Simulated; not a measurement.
Isomers of C4H6: 1 is C=CC=C, 2 is CC#CC; one conformer of each (the lowest of an xTB search), B3LYP-D3(BJ)/def2-TZVP minima.
Isomer 1 (charge 0, multiplicity 1):
```xyz
10

C     -1.83472    -0.16736     0.03589
C     -0.57450    -0.18992    -0.40090
C      0.57451     0.18987     0.40092
C      1.83472     0.16738    -0.03590
H     -2.66126    -0.45941    -0.59758
H     -2.07577     0.14573     1.04519
H     -0.36728    -0.50911    -1.41864
H      0.36728     0.50907     1.41866
H      2.66126     0.45944     0.59756
H      2.07575    -0.14570    -1.04521
```
Isomer 2 (charge 0, multiplicity 1):
```xyz
10

C      2.047     0.180     0.083
C      0.598     0.052     0.024
C     -0.598    -0.053    -0.024
C     -2.047    -0.180    -0.083
H      2.537    -0.686    -0.368
H      2.386     1.071    -0.450
H      2.394     0.258     1.116
H     -2.366    -0.609    -1.036
H     -2.418    -0.827     0.715
H     -2.532     0.793     0.024
```

No zero-point or thermal terms.

Cores are frozen in the correlated methods.

Codes used: the program with Gaussian orbitals. Values without a source in brackets are computed.

Task: What electronic energy of isomer 2 less that of isomer 1 does PBE/def2-TZVPP give?

Result: 0.39 eV

Task: Estimate the electronic energy of isomer 2 less that of isomer 1 that MP2/cc-pVTZ returns for this input.

Result: 0.23 eV

Task: Give the electronic energy of isomer 2 less that of isomer 1 at the level SCS-MP2/cc-pVTZ.

Result: 0.26 eV
